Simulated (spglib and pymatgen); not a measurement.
Simulated powder pattern, Co Kα, λ = 1.79026 Å (kinematic, ideal powder, no thermal factors, no anomalous dispersion; the 14 strongest lines at most, above 1 %, up to 2θ = 90°):

```csv
2θ (°),I/Imax (%)
18.12,24
21.30,21
28.10,78
35.53,25
36.72,100
37.33,11
42.84,16
43.38,24
46.37,11
47.37,12
52.49,16
53.37,21
60.98,27
61.36,19
```

Problem. To which candidate does the pattern belong?
(A) NdSiBO5, P3₁ (No. 144), a = b = 6.8730 Å, c = 6.7011 Å, α = β = 90.00°, γ = 120.00°
(B) Nd3BWO9, P6₃ (No. 173), a = b = 8.7989 Å, c = 5.5934 Å, α = β = 90.00°, γ = 120.00°
(C) NdFe3(BO3)4, R32, hexagonal axes (No. 155), a = b = 9.6888 Å, c = 7.7248 Å, α = β = 90.00°, γ = 120.00°
(D) NdAl3(BO3)4, R32, hexagonal axes (No. 155), a = b = 9.4121 Å, c = 7.3910 Å, α = β = 90.00°, γ = 120.00°

Solution. C, NdFe3(BO3)4, R32, hexagonal axes (No. 155), a = b = 9.6888 Å, c = 7.7248 Å, α = β = 90.00°, γ = 120.00°

Other candidates: NdSiBO5, DFT-relaxed, Materials Project mp-1220077; Nd3BWO9, DFT-relaxed, Materials Project mp-561272; NdAl3(BO3)4, DFT-relaxed, Materials Project mp-7337.

Coordinates from mp-18936 of the Materials Project (computed, not measured). Worked out with spglib and pymatgen to 0.01 Å.
